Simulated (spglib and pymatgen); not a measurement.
Lu(NiGe)₂ in I4/mmm

Space group I4/mmm (No. 139); a = 3.986 Å, b = 3.986 Å, c = 9.671 Å, α = 90.00°, β = 90.00°, γ = 90.00°

```csv
atom,site,symmetry,x,y,z
Lu,2a,4/mmm,0.0000,0.0000,0.0000
Ni,4d,-4m2,0.0000,0.5000,0.2500
Ge,4e,4mm,0.0000,0.0000,0.3729
```

Question: Generate every atomic position in the conventional cell.

Answer: 10 atoms, in fractional coordinates:

```csv
atom,x,y,z
Lu,0.0000,0.0000,0.0000
Lu,0.5000,0.5000,0.5000
Ni,0.0000,0.5000,0.2500
Ni,0.0000,0.5000,0.7500
Ni,0.5000,0.0000,0.2500
Ni,0.5000,0.0000,0.7500
Ge,0.0000,0.0000,0.3729
Ge,0.0000,0.0000,0.6271
Ge,0.5000,0.5000,0.1271
Ge,0.5000,0.5000,0.8729
```

Coordinates from mp-13399 of the Materials Project (computed, not measured). Analysis: spglib and pymatgen, 0.01 Å.
